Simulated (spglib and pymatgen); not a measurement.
Space group P31c (No. 159); a = b = 6.030 Å, c = 9.803 Å, α = β = 90.00°, γ = 120.00°

| atom | site | symmetry | x | y | z |
|---|---|---|---|---|---|
| Li | 2b | 3.. | 0.6667 | 0.3333 | 0.4049 |
| Li | 2a | 3.. | 0.0000 | 0.0000 | 0.4862 |
| Mn | 6c | 1 | 0.1783 | 0.3389 | 0.2133 |
| Sb | 2b | 3.. | 0.3333 | 0.6667 | 0.4851 |
| O | 6c | 1 | 0.3356 | 0.1927 | 0.0911 |
| O | 6c | 1 | 0.0365 | 0.4791 | 0.3501 |
| O | 2b | 3.. | 0.3333 | 0.6667 | 0.1181 |
| O | 2a | 3.. | 0.0000 | 0.0000 | 0.2961 |

Primitive lattice vectors (Å):
```
 6.0296   0.0000   0.0000
-3.0148   5.2218   0.0000
 0.0000   0.0000   9.8031
```

Question: Compute the reciprocal basis b1, b2, b3 (a_i·b_j = 2π δ_ij).

Answer: rows in 1/Å:
```
1.0421  0.6016  0.0000
0.0000  1.2033  0.0000
0.0000  0.0000  0.6409
```

Zone volume 0.8037 Å⁻³.

Question: How many irreducible k-points remain of a Γ-centred 7×7×4 mesh, with time reversal?

Answer: 28 of 196.

Question: Which high-symmetry points and path would a band plot use?

Answer: Several could match; the one computed here: the path of Hinuma et al. (seekpath, lattice type hP1): Γ–M, M–K, K–Γ, Γ–A, A–L, L–H, H–A, L–M, H–K, K–H_2.

| point | k1 | k2 | k3 |
|---|---|---|---|
| Γ | 0.0000 | 0.0000 | 0.0000 |
| M | 0.5000 | 0.0000 | 0.0000 |
| K | 0.3333 | 0.3333 | 0.0000 |
| A | 0.0000 | 0.0000 | 0.5000 |
| L | 0.5000 | 0.0000 | 0.5000 |
| H | 0.3333 | 0.3333 | 0.5000 |
| H_2 | 0.3333 | 0.3333 | -0.5000 |

Structure: Materials Project mp-763186, relaxed with DFT. (spglib and pymatgen; tolerance 0.01 Å.)
